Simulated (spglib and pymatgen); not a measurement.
```cif
data_Au4Bi8Na4O20
_chemical_formula_sum 'Na4 Bi8 Au4 O20'
_space_group_name_H-M_alt 'P4/mbm'
_space_group_IT_number 127
_space_group_name_Hall '-P 4 2ab'
_cell_length_a 12.56700
_cell_length_b 12.56700
_cell_length_c 3.62010
_cell_angle_alpha 90.000
_cell_angle_beta 90.000
_cell_angle_gamma 90.000
loop_
_atom_site_label
_atom_site_type_symbol
_atom_site_symmetry_multiplicity
_atom_site_Wyckoff_symbol
_atom_site_fract_x
_atom_site_fract_y
_atom_site_fract_z
_atom_site_occupancy
Na1 Na 4 h 0.19927 0.30073 0.50000 1
Bi1 Bi 8 i 0.23202 0.05023 0.00000 1
Au1 Au 2 c 0.00000 0.50000 0.50000 1
Au2 Au 2 b 0.50000 0.50000 0.50000 1
O1 O 8 j 0.00427 0.33854 0.50000 1
O2 O 4 g 0.28775 0.21225 0.00000 1
O3 O 8 j 0.11591 0.11408 0.50000 1
```

Task: List the strongest reflections for neutron radiation (λ = 1.5401 Å).

Result: Simulated powder pattern, neutron, λ = 1.5401 Å (kinematic, ideal powder, no thermal factors, coherent scattering alone; the 30 strongest lines at most, above 1 %, up to 2θ = 90°):

| 2θ (°) | I/Imax (%) | hkl |
|---|---|---|
| 15.75 | 22 | (210) |
| 25.53 | 24 | (320) |
| 28.38 | 30 | (400) |
| 28.42 | 87 | (201) |
| 29.31 | 57 | (211) |
| 31.85 | 53 | (221) |
| 35.72 | 36 | (321) |
| 36.41 | 26 | (510) |
| 37.87 | 39 | (401) |
| 39.26 | 64 | (331) |
| 40.56 | 30 | (440) |
| 41.87 | 58 | (530) |
| 44.42 | 88 | (511) |
| 48.54 | 26 | (630) |
| 50.27 | 84 | (601) |
| 50.36 | 100 | (002) |
| 50.83 | 61 | (611) |
| 52.47 | 29 | (621) |
| 55.14 | 72 | (631) |
| 58.73 | 70 | (641) |
| 60.70 | 36 | (820) |
| 62.66 | 27 | (660) |
| 64.60 | 42 | (801) |
| 66.56 | 27 | (442) |
| 67.50 | 54 | (532) |
| 72.54 | 28 | (632) |
| 80.88 | 47 | (10 0 1)+(861) |
| 82.68 | 49 | (822) |
| 84.41 | 38 | (662) |
| 88.73 | 28 | (912) |

The structure is the DFT-relaxed one (GGA, GGA+U or r2SCAN) of Materials Project entry mp-557498. (spglib and pymatgen; tolerance 0.01 Å.)
